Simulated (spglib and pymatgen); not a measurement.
Data:

```yaml
crystal:
  lattice:
    - [4.82672, 0.00000, 0.00000]
    - [-2.41336, 4.18006, 0.00000]
    - [0.00000, 0.00000, 4.51070]
  atoms:
    - { symbol: Mg, position: [0.00000, 0.00000, 0.50000] }
    - { symbol: Pd, position: [0.66479, 0.66479, 0.00000] }
    - { symbol: Pd, position: [0.00000, 0.33521, 0.00000] }
    - { symbol: Pd, position: [0.33521, 0.00000, 0.00000] }
    - { symbol: Pd, position: [0.33333, 0.66667, 0.50000] }
    - { symbol: Pd, position: [0.66667, 0.33333, 0.50000] }
```

Problem. Determine the space group and list the independent atoms.

Solution. Hexagonal, point group -6m2, Pearson symbol hP6; the primitive cell holds 6 atoms. Sites, in one of the equivalent choices of origin:

Space group P-62m (No. 189); a = b = 4.8267 Å, c = 4.5107 Å, α = β = 90.00°, γ = 120.00°

| atom | site | symmetry | x | y | z |
|---|---|---|---|---|---|
| Mg | 1b | -62m | 0.0000 | 0.0000 | 0.5000 |
| Pd | 3f | m2m | 0.0000 | 0.3352 | 0.0000 |
| Pd | 2d | -6.. | 0.3333 | 0.6667 | 0.5000 |

The structure is the DFT-relaxed one (GGA, GGA+U or r2SCAN) of Materials Project entry mp-977059. Worked out with spglib and pymatgen to 0.01 Å.
